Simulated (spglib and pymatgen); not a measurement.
Space group P4/mbm (No. 127); a = 7.7892 Å, b = 7.7892 Å, c = 3.6216 Å, α = 90.00°, β = 90.00°, γ = 90.00°

| atom | site | symmetry | x | y | z |
|---|---|---|---|---|---|
| Lu | 4g | m.2m | 0.3313 | 0.1687 | 0.0000 |
| In | 2b | 4/m.. | 0.5000 | 0.5000 | 0.5000 |
| Au | 4h | m.2m | 0.1293 | 0.3707 | 0.5000 |

Expand the sites to the full conventional cell.

10 atoms, in fractional coordinates:

```csv
atom,x,y,z
Lu,0.1687,0.6687,0.0000
Lu,0.3313,0.1687,0.0000
Lu,0.6687,0.8313,0.0000
Lu,0.8313,0.3313,0.0000
In,0.0000,0.0000,0.5000
In,0.5000,0.5000,0.5000
Au,0.1293,0.3707,0.5000
Au,0.3707,0.8707,0.5000
Au,0.6293,0.1293,0.5000
Au,0.8707,0.6293,0.5000
```

Coordinates from mp-1095152 of the Materials Project (computed, not measured). Analysis: spglib and pymatgen, 0.01 Å.
